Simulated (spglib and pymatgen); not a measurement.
```cif
data_Cs4S20Sb4Sn6
_chemical_formula_sum 'Cs4 Sn6 Sb4 S20'
_space_group_name_H-M_alt 'P21/c'
_space_group_IT_number 14
_space_group_name_Hall '-P 2ybc'
_cell_length_a 7.19444
_cell_length_b 13.79491
_cell_length_c 12.30088
_cell_angle_alpha 90.000
_cell_angle_beta 120.753
_cell_angle_gamma 90.000
loop_
_space_group_symop_operation_xyz
  'x, y, z'
  '-x, -y, -z'
  '-x, y+1/2, -z+1/2'
  'x, -y+1/2, z+1/2'
loop_
_atom_site_label
_atom_site_type_symbol
_atom_site_symmetry_multiplicity
_atom_site_Wyckoff_symbol
_atom_site_fract_x
_atom_site_fract_y
_atom_site_fract_z
_atom_site_occupancy
Cs1 Cs 4 e 0.53920 0.33500 0.15540 1
Sn1 Sn 2 b 0.50000 0.50000 0.50000 1
Sn2 Sn 4 e 0.10670 0.55330 0.15190 1
Sb1 Sb 4 e 0.00870 0.64190 0.40340 1
S1 S 4 e 0.40060 0.82950 0.03800 1
S2 S 4 e 0.07810 0.47130 0.36880 1
S3 S 4 e 0.50720 0.05990 0.20330 1
S4 S 4 e 0.07120 0.19080 0.31560 1
S5 S 4 e 0.93200 0.39770 0.05650 1
```

**Question.** Do the factor-group analysis of the Γ-point phonons.

**Answer.** Point group 2/m, 34 atoms in the primitive cell, 102 modes. Γ = 24Ag + 24Bg + 27Au + 27Bu. Acoustic: Au + 2Bu. IR active: 26Au + 25Bu. Raman active: 24Ag + 24Bg. Silent: none. (Labels as in phonopy's character tables, standard setting.)

Coordinates from mp-1195304 of the Materials Project (computed, not measured). (spglib and pymatgen; tolerance 0.01 Å.)
